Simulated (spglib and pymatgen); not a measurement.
```cif
data_B4Br80Rb32Zr24
_chemical_formula_sum 'Rb32 Zr24 B4 Br80'
_space_group_name_H-M_alt 'Fm-3m'
_space_group_IT_number 225
_space_group_name_Hall '-F 4 2 3'
_cell_length_a 17.08760
_cell_length_b 17.08760
_cell_length_c 17.08760
_cell_angle_alpha 90.000
_cell_angle_beta 90.000
_cell_angle_gamma 90.000
loop_
_atom_site_label
_atom_site_type_symbol
_atom_site_symmetry_multiplicity
_atom_site_Wyckoff_symbol
_atom_site_fract_x
_atom_site_fract_y
_atom_site_fract_z
_atom_site_occupancy
Rb1 Rb 32 f 0.36092 0.36092 0.36092 1
Zr1 Zr 24 e 0.00000 0.00000 0.13645 1
B1 B 4 a 0.00000 0.00000 0.00000 1
Br1 Br 48 h 0.00000 0.15910 0.15910 1
Br2 Br 24 e 0.00000 0.00000 0.30915 1
Br3 Br 8 c 0.25000 0.25000 0.25000 1
```

### Question
Decompose the zone-centre vibrations into irreducible representations and say which are IR or Raman active.

### Answer
Point group m-3m, 35 atoms in the primitive cell, 105 modes. Γ = 4A1g + A2g + 5Eg + 5T1g + 7T2g + 2A2u + 2Eu + 11T1u + 5T2u. Acoustic: T1u. IR active: 10T1u. Raman active: 4A1g + 5Eg + 7T2g. Silent: A2g + 5T1g + 2A2u + 2Eu + 5T2u. (Labels as in phonopy's character tables, standard setting.)

### Question
Which tensor components does the point group allow?

### Answer
* **Point group**: m-3m
* **Centre of inversion**: yes
* **Chiral (Sohncke) group**: no
* **Spontaneous polarisation**: forbidden
* **Dielectric tensor**: 1 independent; non-zero ε11, ε22, ε33
* **Piezoelectric tensor**: all zero
* **Elastic tensor**: 3 independent; non-zero C11, C12, C13, C22, C23, C33, C44, C55, C66

(Cartesian frame: a along x, b in the xy plane; Voigt indices.)

Structure: Materials Project mp-1209464, relaxed with DFT. (spglib and pymatgen; tolerance 0.01 Å.)
